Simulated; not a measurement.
# C on Ni(100): change of the work function

Wanted: Δφ(θ) for C/Ni(100), starting from the hollow site.

Main program and level: unnamed code; plane-wave DFT, PBE, built-in PAW.

### 1. Set-up

The cell holds 4 atoms: 4 Ni. Its edges and angles: a = 2.489 Å, b = 2.489 Å, c = 23.280 Å, α = 90.0°, β = 90.0°, γ = 90.0°. Vacuum lies along c.

As a file:

```cif
data_structure
_symmetry_space_group_name_H-M 'P 1'
_symmetry_Int_Tables_number 1
_cell_length_a 2.4890
_cell_length_b 2.4890
_cell_length_c 23.2800
_cell_angle_alpha 90.000
_cell_angle_beta 90.000
_cell_angle_gamma 90.000
_cell_volume 144.22
loop_
_atom_site_label
_atom_site_type_symbol
_atom_site_fract_x
_atom_site_fract_y
_atom_site_fract_z
_atom_site_occupancy
Ni1 Ni 0.50000 0.50000 0.38660 1
Ni2 Ni 0.00000 0.00000 0.46220 1
Ni3 Ni 0.50000 0.50000 0.53780 1
Ni4 Ni 0.00000 0.00000 0.61340 1
```

### 2. The clean slab

The bare slab comes first, as the zero from which every change is counted. The two lowest layers are held at bulk places and the upper ones relax. The dipole correction removes the false field that a one-sided slab makes across the periodic vacuum, so each face gets a flat vacuum level of its own.

input.yaml

```yaml
crystal:
  lattice:
    - [2.4890158698, 0.0, 0.0]
    - [0.0, 2.4890158698, 0.0]
    - [0.0, 0.0, 23.28]
  atoms:
    - { symbol: Ni, position: [0.5, 0.5, 0.3865979381], spin: 0.7 }
    - { symbol: Ni, position: [0.0, 0.0, 0.4621993127], spin: 0.7 }
    - { symbol: Ni, position: [0.5, 0.5, 0.5378006873], spin: 0.7 }
    - { symbol: Ni, position: [0.0, 0.0, 0.6134020619], spin: 0.7 }
magnetization:
  spin_polarized: true
kpoints:
  mp_grid: { grid: [12, 12, 1] }
hamiltonian:
  xc: pbe
scf:
  occupations: { method: fermi_dirac, width: 0.1 }
  convergence: { dr2_threshold: 1.0e-08 }
efield:
  axis: 3
  dipole_correction: true
  ramp_position: 0.97
  ramp_width: 0.06
relax:
  f_tol: 0.02
  max_steps: 60
  constraints: [{ sites: [0, 1] }]
output:
  write_potential: true
  write_density: true
  volumetric_format: npy
```

Run with:

```bash
$ dft run input.yaml --threads 4 --pin off --max-ram 12288MiB --backend cpu --events-out ev --progress --plain --runs-dir out
```

Numbers of over 12 decimals in the logs are rounded to 6 here.

What it wrote:

```text
Engine: dft, aarch64-unknown-linux-gnu
Pseudopotentials: kind: paw
Pseudopotential: Ni, paw, valence charge 18, recommended cutoff 420 eV (normal), Ni.paw
Functional definition: PBE
  parameter kappa = 0.804
  parameter beta = 0.066725
  exchange = pbe_x(kappa = kappa, mu = beta*pi^2/3)
  correlation = pbe_c(beta = beta)
Crystal: 4 atoms, lattice volume = 144.224 Å³
Basis set: ecut = 420 eV, 2797 PW (Γ), exchange–correlation on 36×36×320 points (8 copies of the dense FFT grid, shifted against one another)
Bands: 45, of which v1, the nominal top of the filled ones, is band 36 counted from 1 (35 counted from 0)
Symmetry: 8 space group operations
k-points: 28 of 144
Non-local potential: Ni, projectors of the file, l = 0: 3, l = 1: 2, l = 2: 3, l = 3: 1
PAW form: soft (Blöchl's): semilocal exchange-correlation on the pseudo side does not see the compensation charge
PAW one-centre angular grid: Ni, 590 points (default); XC on 64 Gauss nodes
Initial density: superposition of atomic densities (neutral atoms: chi_scale 0, normalization atom)
Starting moments: Σ|m| = 2.8 μB on 4 of 4 sites
Initial wavefunctions: pseudopotential atomic-orbital guess
Functional: x = pbe(κ = 0.804, μ = 0.219515), c = pbe(β = 0.066725)
SCF iter   1: F=—  HF=-23353.273584 eV  |F-HF|=—  |Δ(HF+E_count)|=         —  Δρ=2.27e-2 (↑1.48e-2 ↓2.27e-2)  dr2=3.71e0  dr2_m=2.44e-1  M=2.982 μB ∫|m|=3.119 μB  β_m=1.00  ethr=3.10e-3  p=-0.000 e·Å  D=-6.64e-14 V/Å  ΔV_dip=0.00 eV  dr2_dipole=1.59e-8  V_vac-E_F(+/−)=7.12/7.12 eV  ⟨swp⟩=12.1  Hψ=13190  notcnv=0  defer=20
Mixer restart at iter 1: flushing history
efield: sawtooth ramp at fractional position 0.9700 (set: `efield.ramp_position`, or a place that a band, a saddle search or an elastic batch's reference lends), width 0.0600; the density the first Hamiltonian is built on has a dipole p = -0.000 e·Å; the dipole correction subtracts the counter field D = -6.64e-14 V/Å, which shifts the + side's vacuum level by +0.00 eV against the − side's; the planar-averaged density in the ramp window peaks in size at 2.1e-5 e/Å³
preconditioner: auto → LDOS  [metal: Δε(μ)=0.011 eV  Ē_g=6.947 eV  σ=0.100 eV  W_gap=0.03  n_scr=18 (ndim 8)  ℏωp=19.6 eV  f_vac=0.627  D(μ)=8.52/eV (n_scr^D=84)]
spin=Collinear: LDOS preconditioning applied to the charge; magnetization (m = ρ↑ − ρ↓) channel mixes plain (no charge-response kernel on spin).
SCF iter   2: F=—  HF=-23353.965802 eV  |F-HF|=—  |Δ(HF+E_count)|=   6.92e-1  Δρ=1.21e-2 (↑1.21e-2 ↓9.33e-3)  dr2=7.32e-1  dr2_m=5.55e-3  M=2.942 μB ∫|m|=3.205 μB  β_m=0.33  ethr=3.10e-3  p=-0.000 e·Å  D=-5.03e-4 V/Å  ΔV_dip=0.01 eV  dr2_dipole=3.44e-4  V_vac-E_F(+/−)=6.25/6.24 eV  ⟨swp⟩=2.6  Hψ=4391  notcnv=0  defer=71
density mixer auto → msr1: a metal under ldos (density of states about μ 3.98 of a free-electron gas's, 18 screened modes)
SCF iter   3: F=—  HF=-23355.551918 eV  |F-HF|=—  |Δ(HF+E_count)|=    1.59e0  Δρ=4.88e-3 (↑4.88e-3 ↓4.71e-3)  dr2=1.34e-1  dr2_m=2.77e-3  M=2.939 μB ∫|m|=3.247 μB  β_m=0.46  ethr=1.02e-3  p=0.000 e·Å  D=3.79e-5 V/Å  ΔV_dip=-0.00 eV  dr2_dipole=3.40e-4  V_vac-E_F(+/−)=5.73/5.73 eV  ⟨swp⟩=3.0  Hψ=4152  notcnv=0  defer=71
SCF iter   4: F=—  HF=-23356.854318 eV  |F-HF|=—  |Δ(HF+E_count)|=         —  Δρ=5.23e-3 (↑4.55e-3 ↓5.23e-3)  dr2=8.94e-2  dr2_m=2.31e-3  M=2.908 μB ∫|m|=3.268 μB  β_m=0.46  ethr=1.86e-4  p=0.000 e·Å  D=3.25e-4 V/Å  ΔV_dip=-0.01 eV  dr2_dipole=2.72e-4  V_vac-E_F(+/−)=5.25/5.26 eV  ⟨swp⟩=3.1  Hψ=4802  notcnv=0  defer=73
SCF iter   5: F=—  HF=-23357.159715 eV  |F-HF|=—  |Δ(HF+E_count)|=   3.05e-1  Δρ=4.07e-3 (↑1.37e-3 ↓4.07e-3)  dr2=2.79e-2  dr2_m=4.11e-3  M=2.834 μB ∫|m|=3.203 μB  β_m=0.73  ethr=1.24e-4  p=0.000 e·Å  D=4.54e-4 V/Å  ΔV_dip=-0.01 eV  dr2_dipole=8.32e-6  V_vac-E_F(+/−)=5.09/5.10 eV  ⟨swp⟩=2.2  Hψ=4058  notcnv=0  defer=82
SCF iter   6: F=—  HF=-23357.242206 eV  |F-HF|=—  |Δ(HF+E_count)|=   8.25e-2  Δρ=3.24e-3 (↑1.11e-3 ↓3.24e-3)  dr2=1.63e-2  dr2_m=1.92e-3  M=2.757 μB ∫|m|=3.129 μB  β_m=0.87  ethr=3.88e-5  p=0.000 e·Å  D=5.28e-6 V/Å  ΔV_dip=-0.00 eV  dr2_dipole=5.76e-6  V_vac-E_F(+/−)=4.96/4.96 eV  ⟨swp⟩=2.1  Hψ=4145  notcnv=0  defer=90
SCF iter   7: F=—  HF=-23357.242451 eV  |F-HF|=—  |Δ(HF+E_count)|=   2.45e-4  Δρ=1.82e-3 (↑1.56e-3 ↓1.82e-3)  dr2=9.87e-3  dr2_m=8.37e-5  M=2.755 μB ∫|m|=3.127 μB  β_m=0.66  ethr=2.26e-5  p=0.000 e·Å  D=3.27e-4 V/Å  ΔV_dip=-0.01 eV  dr2_dipole=7.54e-5  V_vac-E_F(+/−)=4.88/4.89 eV  ⟨swp⟩=2.4  Hψ=4725  notcnv=0  defer=98
SCF iter   8: F=—  HF=-23357.240247 eV  |F-HF|=—  |Δ(HF+E_count)|=   2.20e-3  Δρ=2.55e-4 (↑1.49e-4 ↓2.55e-4)  dr2=1.70e-4  dr2_m=2.56e-5  M=2.755 μB ∫|m|=3.126 μB  β_m=0.74  ethr=1.37e-5  p=-0.000 e·Å  D=-1.23e-5 V/Å  ΔV_dip=0.00 eV  dr2_dipole=2.02e-6  V_vac-E_F(+/−)=4.91/4.91 eV  ⟨swp⟩=2.0  Hψ=3863  notcnv=0  defer=95
SCF iter   9: F=—  HF=-23357.240285 eV  |F-HF|=—  |Δ(HF+E_count)|=   3.76e-5  Δρ=2.28e-4 (↑1.75e-4 ↓2.28e-4)  dr2=8.95e-5  dr2_m=2.42e-5  M=2.752 μB ∫|m|=3.123 μB  β_m=0.72  ethr=2.35e-7  p=0.000 e·Å  D=1.30e-4 V/Å  ΔV_dip=-0.00 eV  dr2_dipole=5.69e-6  V_vac-E_F(+/−)=4.89/4.89 eV  ⟨swp⟩=3.1  Hψ=5271  notcnv=0  defer=95
SCF iter  10: F=—  HF=-23357.240274 eV  |F-HF|=—  |Δ(HF+E_count)|=   1.09e-5  Δρ=1.36e-4 (↑1.03e-4 ↓1.36e-4)  dr2=4.25e-5  dr2_m=4.06e-6  M=2.751 μB ∫|m|=3.123 μB  β_m=0.67  ethr=1.24e-7  p=-0.000 e·Å  D=-5.54e-5 V/Å  ΔV_dip=0.00 eV  dr2_dipole=1.87e-7  V_vac-E_F(+/−)=4.88/4.88 eV  ⟨swp⟩=2.4  Hψ=4528  notcnv=0  defer=95
SCF iter  11: F=—  HF=-23357.240265 eV  |F-HF|=—  |Δ(HF+E_count)|=   9.06e-6  Δρ=4.36e-5 (↑3.22e-5 ↓4.36e-5)  dr2=6.02e-6  dr2_m=2.16e-7  M=2.751 μB ∫|m|=3.123 μB  β_m=0.74  ethr=5.90e-8  p=-0.000 e·Å  D=-1.22e-5 V/Å  ΔV_dip=0.00 eV  dr2_dipole=2.13e-7  V_vac-E_F(+/−)=4.88/4.88 eV  ⟨swp⟩=2.1  Hψ=3389  notcnv=0  defer=95
SCF iter  12: F=—  HF=-23357.240265 eV  |F-HF|=—  |Δ(HF+E_count)|=   8.11e-7  Δρ=7.83e-6 (↑5.13e-6 ↓7.83e-6)  dr2=2.13e-7  dr2_m=3.28e-8  M=2.751 μB ∫|m|=3.123 μB  β_m=0.71  ethr=8.36e-9  p=-0.000 e·Å  D=-6.07e-7 V/Å  ΔV_dip=0.00 eV  dr2_dipole=4.93e-9  V_vac-E_F(+/−)=4.88/4.88 eV  ⟨swp⟩=2.5  Hψ=4576  notcnv=0  defer=95
SCF iter  13: F=—  HF=-23357.240266 eV  |F-HF|=—  |Δ(HF+E_count)|=   2.53e-7  Δρ=4.72e-6 (↑3.25e-6 ↓4.72e-6)  dr2=1.06e-8  dr2_m=1.72e-8  M=2.751 μB ∫|m|=3.123 μB  β_m=0.85  ethr=2.96e-10  p=-0.000 e·Å  D=-1.92e-7 V/Å  ΔV_dip=0.00 eV  dr2_dipole=6.69e-11  V_vac-E_F(+/−)=4.88/4.88 eV  ⟨swp⟩=2.6  Hψ=4081  notcnv=0  defer=95
[...]
spin=Collinear: LDOS preconditioning applied to the charge; magnetization (m = ρ↑ − ρ↓) channel mixes plain (no charge-response kernel on spin).
SCF iter   2: F=—  HF=-23357.251606 eV  |F-HF|=—  |Δ(HF+E_count)|=   2.08e-3  Δρ=4.93e-4 (↑4.93e-4 ↓4.31e-4)  dr2=2.42e-3  dr2_m=1.26e-5  M=2.753 μB ∫|m|=3.125 μB  β_m=0.33  ethr=1.74e-5  p=0.001 e·Å  D=8.92e-4 V/Å  ΔV_dip=-0.02 eV  dr2_dipole=6.01e-4  V_vac-E_F(+/−)=4.85/4.87 eV  ⟨swp⟩=2.0  Hψ=4020  notcnv=0  defer=97
density mixer auto → msr1: a metal under ldos (density of states about μ 3.61 of a free-electron gas's, 18 screened modes)
SCF iter   3: F=—  HF=-23357.251435 eV  |F-HF|=—  |Δ(HF+E_count)|=   1.70e-4  Δρ=4.88e-4 (↑4.88e-4 ↓2.49e-4)  dr2=7.45e-4  dr2_m=9.23e-5  M=2.753 μB ∫|m|=3.125 μB  β_m=0.45  ethr=3.36e-6  p=0.001 e·Å  D=1.05e-3 V/Å  ΔV_dip=-0.02 eV  dr2_dipole=1.32e-4  V_vac-E_F(+/−)=4.85/4.87 eV  ⟨swp⟩=1.7  Hψ=2899  notcnv=0  defer=97
SCF iter   4: F=—  HF=-23357.251505 eV  |F-HF|=—  |Δ(HF+E_count)|=   7.03e-5  Δρ=2.40e-4 (↑2.32e-4 ↓2.40e-4)  dr2=9.17e-5  dr2_m=6.34e-5  M=2.751 μB ∫|m|=3.123 μB  β_m=0.53  ethr=1.03e-6  p=0.000 e·Å  D=5.67e-4 V/Å  ΔV_dip=-0.01 eV  dr2_dipole=1.16e-5  V_vac-E_F(+/−)=4.86/4.88 eV  ⟨swp⟩=1.7  Hψ=3009  notcnv=0  defer=97
SCF iter   5: F=—  HF=-23357.251553 eV  |F-HF|=—  |Δ(HF+E_count)|=   4.73e-5  Δρ=1.13e-4 (↑1.13e-4 ↓1.13e-4)  dr2=1.01e-5  dr2_m=1.59e-5  M=2.750 μB ∫|m|=3.121 μB  β_m=0.77  ethr=1.27e-7  p=0.000 e·Å  D=2.75e-4 V/Å  ΔV_dip=-0.01 eV  dr2_dipole=3.83e-6  V_vac-E_F(+/−)=4.88/4.88 eV  ⟨swp⟩=2.0  Hψ=4028  notcnv=0  defer=97
SCF iter   6: F=—  HF=-23357.251569 eV  |F-HF|=—  |Δ(HF+E_count)|=   1.68e-5  Δρ=7.85e-5 (↑5.67e-5 ↓7.85e-5)  dr2=3.06e-5  dr2_m=6.48e-7  M=2.749 μB ∫|m|=3.121 μB  β_m=0.66  ethr=1.40e-8  p=0.000 e·Å  D=1.79e-5 V/Å  ΔV_dip=-0.00 eV  dr2_dipole=5.26e-6  V_vac-E_F(+/−)=4.88/4.88 eV  ⟨swp⟩=2.9  Hψ=5168  notcnv=0  defer=97
SCF iter   7: F=—  HF=-23357.251567 eV  |F-HF|=—  |Δ(HF+E_count)|=   2.72e-6  Δρ=2.43e-5 (↑2.43e-5 ↓2.06e-5)  dr2=3.46e-6  dr2_m=1.90e-7  M=2.749 μB ∫|m|=3.120 μB  β_m=0.58  ethr=1.40e-8  p=0.000 e·Å  D=3.63e-5 V/Å  ΔV_dip=-0.00 eV  dr2_dipole=8.58e-7  V_vac-E_F(+/−)=4.88/4.88 eV  ⟨swp⟩=2.1  Hψ=4407  notcnv=0  defer=97
SCF iter   8: F=—  HF=-23357.251567 eV  |F-HF|=—  |Δ(HF+E_count)|=   1.71e-7  Δρ=1.64e-5 (↑7.45e-6 ↓1.64e-5)  dr2=4.31e-7  dr2_m=7.83e-8  M=2.749 μB ∫|m|=3.120 μB  β_m=0.56  ethr=4.80e-9  p=0.000 e·Å  D=4.07e-5 V/Å  ΔV_dip=-0.00 eV  dr2_dipole=1.86e-8  V_vac-E_F(+/−)=4.88/4.88 eV  ⟨swp⟩=2.3  Hψ=3810  notcnv=0  defer=97
SCF iter   9: F=—  HF=-23357.251567 eV  |F-HF|=—  |Δ(HF+E_count)|=   2.09e-7  Δρ=6.24e-6 (↑6.24e-6 ↓6.00e-6)  dr2=8.28e-8  dr2_m=2.06e-8  M=2.748 μB ∫|m|=3.120 μB  β_m=0.54  ethr=5.99e-10  p=0.000 e·Å  D=3.78e-5 V/Å  ΔV_dip=-0.00 eV  dr2_dipole=2.72e-9  V_vac-E_F(+/−)=4.88/4.88 eV  ⟨swp⟩=2.8  Hψ=4699  notcnv=0  defer=97
SCF iter  10: F=—  HF=-23357.251567 eV  |F-HF|=—  |Δ(HF+E_count)|=   6.34e-9  Δρ=4.09e-6 (↑1.47e-6 ↓4.09e-6)  dr2=1.12e-8  dr2_m=8.04e-9  M=2.748 μB ∫|m|=3.120 μB  β_m=0.58  ethr=1.15e-10  p=0.000 e·Å  D=4.37e-5 V/Å  ΔV_dip=-0.00 eV  dr2_dipole=1.51e-10  V_vac-E_F(+/−)=4.88/4.88 eV  ⟨swp⟩=2.6  Hψ=4378  notcnv=0  defer=97
SCF iter  11: F=—  HF=-23357.251567 eV  |F-HF|=—  |Δ(HF+E_count)|=   2.99e-8  Δρ=1.39e-6 (↑1.36e-6 ↓1.39e-6)  dr2=4.68e-9  dr2_m=1.47e-9  M=2.748 μB ∫|m|=3.120 μB  β_m=0.55  ethr=1.56e-11  p=0.000 e·Å  D=4.29e-5 V/Å  ΔV_dip=-0.00 eV  dr2_dipole=9.23e-10  V_vac-E_F(+/−)=4.88/4.88 eV  ⟨swp⟩=2.4  Hψ=4299  notcnv=0  defer=97
SCF iter  12: F=-23357.251567 eV  HF=-23357.251567 eV  |F-HF|=5.46e-10  |Δ(HF+E_count)|=  4.22e-10  Δρ=7.51e-7 (↑2.52e-7 ↓7.51e-7)  dr2=3.17e-9  dr2_m=1.71e-10  M=2.748 μB ∫|m|=3.120 μB  ethr=6.50e-12  p=0.000 e·Å  D=4.46e-5 V/Å  ΔV_dip=-0.00 eV  dr2_dipole=5.60e-10  V_vac-E_F(+/−)=4.88/4.88 eV  ⟨swp⟩=6.8  Hψ=16903  notcnv=0
SCF 3 converged in 12 iterations: F = -23357.251567 eV  dr2 = 3.17e-9
  greatest PAW one-centre occupation: 1.001 electrons in one spin orbital (limit 2), on the Ni atom at site 3 (counted from 0), in its partial waves of l = 1
relax step   3: F+E_penalty+E_count = -23357.25156682 eV  Δ(F+E_penalty+E_count) = -4.782e-3 eV  max|allowed force component| = 1.641e-2 eV/Å  Δτ_max = 0.0268 Å  (12 SCF iters, accepted)
NSCF: frozen V_eff on 28 k-points
the band table was solved once a step of the walk had ended and its energy, with any forces and stress, was formed, with the checks that follow a solve (14613 applications of the Hamiltonian). They found nothing against the state; the energy, forces and stress were not computed again (output.eigenvalues in the input reference)
WARN: The output density's exchange-correlation potential varies sharply where the density is thin. Do not read a vacuum level from v_tot or v_xc, or from such a field of the output density. On a cell that repeats whose density bears no net charge and no dipole along the vacuum's axis use v_es (v_loc + v_h of the components); under efield.dipole_correction with no amplitude use v_es + v_field, which holds any externa [...]
SCF converged after 12 iterations
Magnetization: 2.7484 μB (37.3742 up, 34.6258 down)
Absolute magnetization: 3.1226 μB (∫|ρ↑−ρ↓|, with the PAW one-centre terms)
Spin contamination: 0.0390 ħ² per cell (⟨S²⟩ above its minimum at these occupations)
Per-site moments (μB) at R_I (Å): [(0.762882, 1.026719), (0.693008, 1.026719), (0.696430, 1.007501), (0.757957, 1.007501)]
Free energy (F): -23357.251567 eV
Harris-Foulkes:  -23357.251567 eV  (|F-HF|=5.46e-10)
Internal energy: -23357.011351 eV  (E = F + TS)
E sigma→0 (E₀):  -23357.131459 eV
Entropy (-TS):   -0.240216 eV (-60.054 meV/atom)
Fermi energy:    2.140071 eV
Dipole field:    D = 0.000007 V/Å  (p = 0.000006 e·Å, saw-weighted, corrected)
Work function:   Φ+ = 4.8828 eV   Φ− = 4.8830 eV
Levels:          The Fermi level and band energies are counted from a zero that moves with the ramp; work functions are not
--- Per-component energies (eV) ---
  E_band       = -2276.906321
  E_kinetic    = 1125.839521
  E_local      = -160320.726058  (includes V_loc(G=0)·N_el)
  E_nonlocal   = 2550.732742
  E_hartree    = 78456.156364
  E_xc         = -335.347096
  E_vxc        = -432.080370  (∫ρ·V_xc dr)
  E_paw        = -6525.524441  (= ΣΔE_a)
  E_vpaw       = -2112.983663  (= ΣTr[D̂ρ^β])
  E_aug_tail   = 0.002110  (compensation charges beyond the density's cutoff)
  E_efield     = 0.000000  (sawtooth field / dipole correction)
  E_vefield    = 0.000003  (∫n·V_field dr)
  E_ewald      = 61691.855507
  E_smearing   = -0.240216  (= −TS)
  E_closure    = 0.000000  (closes the sum)
  Σ components = -23357.251567   (vs F -23357.251567, Δ=0.00e0)
--- Forces (eV/Å), atoms counted from 1 ---
  atom   1  Ni    -0.00000000     0.00000000     0.33191270
  atom   2  Ni    -0.00000000     0.00000000    -0.32933477
  atom   3  Ni    -0.00000000     0.00000000    -0.01641471
  atom   4  Ni     0.00000000     0.00000000     0.01384867
  max |Σ_I F_I| component: 1.19e-5 eV/Å
--- Band table (eV; the first three rows and the last of 56) ---
  k-point 0 ↑: bands = [... 32 lower, 1.1728, 1.2119, 1.2119, 1.4613, 1.5649, 1.5845, 1.5845, 2.2601, ... 5 higher]
  k-point 1 ↑: bands = [... 32 lower, 0.9720, 1.0134, 1.3137, 1.3535, 1.3948, 1.5289, 1.6083, 2.6289, ... 5 higher]
  k-point 2 ↑: bands = [... 32 lower, 0.8601, 0.8667, 1.2735, 1.3092, 1.4367, 1.5181, 1.6057, 3.3597, ... 5 higher]
  k-point 27 ↓: bands = [... 32 lower, 2.4956, 2.5557, 2.7827, 2.8183, 5.6265, 5.6265, 8.0826, 8.0826, ... 5 higher]
--- Relaxed structure (3 steps of the walk, 3 accepted, 0 SCFs on fresh bases) ---
  F+E_penalty+E_count = -23357.25156682 eV   max|allowed force component| = 1.641e-2 eV/Å
  atoms:
    - { symbol: Ni, position: [0.5, 0.5, 0.386598] }
    - { symbol: Ni, position: [0.0, 0.0, 0.4621993127] }
    - { symbol: Ni, position: [0.5, 0.5, 0.538752] }
    - { symbol: Ni, position: [0, 0.0, 0.611496] }
```

The job ended after 45 s (4 threads of Arm Neoverse V1, shared host; peak memory 0.6 GiB).

Step by step:

| step | energy less that of the first step (eV) | largest force component (eV/Å) |
| --- | --- | --- |
| 1 | 0.0000 | 0.3940 |
| 2 | -0.0065 | 0.2673 |
| 3 | -0.0113 | 0.0164 |

The run keeps the 8 symmetry operations that it works with, so distortions that break them were not tested.

The atoms that moved most (Å):

| atom | dx | dy | dz | length |
| --- | --- | --- | --- | --- |
| Ni4 | 0.000 | 0.000 | -0.044 | 0.044 |
| Ni3 | 0.000 | 0.000 | 0.022 | 0.022 |

Final coordinates:

```xyz
4
Lattice="2.4890 0.0000 0.0000 0.0000 2.4890 0.0000 0.0000 0.0000 23.2800" Properties=species:S:1:pos:R:3
Ni    1.2445    1.2445    9.0000
Ni    0.0000    0.0000   10.7600
Ni    1.2445    1.2445   12.5421
Ni    0.0000    0.0000   14.2356
```

This step gave:

```
energy at zero smearing   : -23357.1315 eV
total moment              : 2.748 μB
site moments              : 0.7629, 0.6930, 0.6964, 0.7580 μB
work function, upper face : 4.883 eV
dipole along the normal   : 5.64e-6 e·Å
```

Running mean over 1.76 Å of the planar mean; the ramp of the sawtooth is left out. Electron's electrostatic potential energy less the Fermi level against z:

| z (Å) | electron's electrostatic potential energy less the Fermi level (eV) |
| --- | --- |
| 3 | 4.88 |
| 4 | 4.88 |
| 5 | 4.88 |
| 6 | 4.84 |
| 7 | 4.38 |
| 8 | -1.70 |
| 9 | -9.86 |
| 10 | -10.3 |
| 11 | -10.3 |
| 12 | -10.2 |
| 13 | -10.9 |
| 14 | -10.5 |
| 15 | -4.60 |
| 16 | 3.97 |
| 17 | 4.81 |
| 18 | 4.88 |
| 19 | 4.88 |
| 20 | 4.88 |

Site moment by atom:

| atom | site moment (μB) |
| --- | --- |
| Ni1 | 0.763 |
| Ni2 | 0.693 |
| Ni3 | 0.696 |
| Ni4 | 0.758 |

The relaxation took 3 steps and lowered the energy by 0.011 eV; the largest force on the free atoms ends at 0.016 eV/Å.

The work function of the upper face is 4.88 eV.

[end of part 1 of 5]

[Logs are printed without paths, hosts, clocks, repeated set-up lines and the standing remarks that a program may print on its own settings, such as how far it seeks lower states.]

[Hosts, paths, dates, database ids (printed as entryN), source tags and the programs' standing remarks are cut or masked in the printed files.]

[Maps of the electrostatic potential energy from the program leave out the sawtooth potential of an applied field or a dipole correction, so their vacuum need not be flat; planar profiles and work functions include it.]
